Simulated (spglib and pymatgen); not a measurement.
Space group P4/mmm (No. 123); a = b = 3.782 Å, c = 12.291 Å, α = β = γ = 90.00°

```csv
atom,site,symmetry,x,y,z
Sr,2h,4mm,0.5000,0.5000,0.2091
Ca,1d,4/mmm,0.5000,0.5000,0.5000
Tl,1a,4/mmm,0.0000,0.0000,0.0000
Cu,2g,4mm,0.0000,0.0000,0.3568
O,4i,2mm.,0.0000,0.5000,0.3719
O,2g,4mm,0.0000,0.0000,0.1721
O,1c,4/mmm,0.5000,0.5000,0.0000
```

In the conventional cell, repeated periodically, the Ca atom at (0.5000, 0.5000, 0.5000) of the first cell is removed; no atom relaxes.

Question: What space group results, and how do the sites split?

Answer: Tetragonal, point group 4/mmm (order 16, from 16), Pearson symbol tP12. (No energy is implied.) Sites in one of the equivalent settings:

Space group P4/mmm (No. 123); a = b = 3.7820 Å, c = 12.2906 Å, α = β = γ = 90.00°

```
atom  site  symmetry       x       y       z
----  ----  --------  ------  ------  ------
Sr      2h       4mm  0.5000  0.5000  0.2091
Tl      1a     4/mmm  0.0000  0.0000  0.0000
Cu      2g       4mm  0.0000  0.0000  0.3568
O       4i      2mm.  0.0000  0.5000  0.3719
O       2g       4mm  0.0000  0.0000  0.1721
O       1c     4/mmm  0.5000  0.5000  0.0000
```

Structure: Materials Project mp-20824, relaxed with DFT. Worked out with spglib and pymatgen to 0.01 Å.
